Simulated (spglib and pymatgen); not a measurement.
Simulated powder pattern, Fe Kα, λ = 1.93735 Å (kinematic, ideal powder, no thermal factors, no anomalous dispersion; the 14 strongest lines at most, above 1 %, up to 2θ = 90°):

```tsv
2θ (°)	I/Imax (%)
23.04	22
29.64	18
31.14	27
32.99	19
36.29	26
41.40	75
42.78	100
43.53	46
46.61	38
47.86	19
48.81	22
51.33	31
68.70	16
77.35	27
```

### Question
Which structure gives this pattern?
A) K3LiGe4, Pnma (No. 62), a = 7.7200 Å, b = 9.8399 Å, c = 12.3954 Å, α = β = γ = 90.00°
B) Tm5(Ge5Rh2)2, P4/mbm (No. 127), a = b = 12.9030 Å, c = 4.2326 Å, α = β = γ = 90.00°
C) Li(TmGe)4, Pnma (No. 62), a = 7.0225 Å, b = 14.4334 Å, c = 7.5753 Å, α = β = γ = 90.00°
D) Tm2GeO5, Pnma (No. 62), a = 10.0970 Å, b = 3.6262 Å, c = 10.9180 Å, α = β = γ = 90.00°

### Answer
C, Li(TmGe)4, Pnma (No. 62), a = 7.0225 Å, b = 14.4334 Å, c = 7.5753 Å, α = β = γ = 90.00°

Other candidates: Tm5(Ge5Rh2)2, DFT-relaxed, Materials Project mp-21810; K3LiGe4, DFT-relaxed, Materials Project mp-1211905; Tm2GeO5, DFT-relaxed, Materials Project mp-770379.

The structure is the DFT-relaxed one (GGA, GGA+U or r2SCAN) of Materials Project entry mp-1211496. (spglib and pymatgen; tolerance 0.01 Å.)
